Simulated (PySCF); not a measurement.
Gas-phase reaction: 3 C₄H₈ (trans-2-butene) → 3 C₂H₆ + C₆H₆

Computed with PySCF (xtb for GFN2) and rigid-rotor harmonic-oscillator thermochemistry at 1 bar. The comparison is the NASA 1993 polynomial table, which mixes measured and estimated data. † marks an energy on the PBE0/def2-TZVP geometry and frequencies; other levels use their own. MP2 and CCSD(T) freeze the core. 6-31G* has spherical d functions here. All species are closed-shell singlets. MP2 isn't extrapolated to the basis-set limit. CCSD(T) isn't extrapolated to the basis-set limit. The table's entry may be an old estimate for C₄H₈ (trans-2-butene) (not checked at source).

| level | ΔH°(298 K), kJ |
|---|---|
| table | -135.7 |
| BLYP/def2-TZVP† | -148.9 |
| CCSD(T)/def2-SVP† | -137.2 |
| GFN2-xTB | [?] |
| HF/6-31G* | [?] |
| HF/def2-TZVP† | [?] |
| MP2/def2-SVP† | [?] |
| MP2/def2-TZVPP† | -165.7 |
| PBE/def2-SVP | -144.6 |

Question: Fill in the missing entries.

Answer: 
- GFN2-xTB, ΔH°(298 K), kJ: -133.2
- HF/6-31G*, ΔH°(298 K), kJ: -154.9
- HF/def2-TZVP†, ΔH°(298 K), kJ: -145.4
- MP2/def2-SVP†, ΔH°(298 K), kJ: -165.0
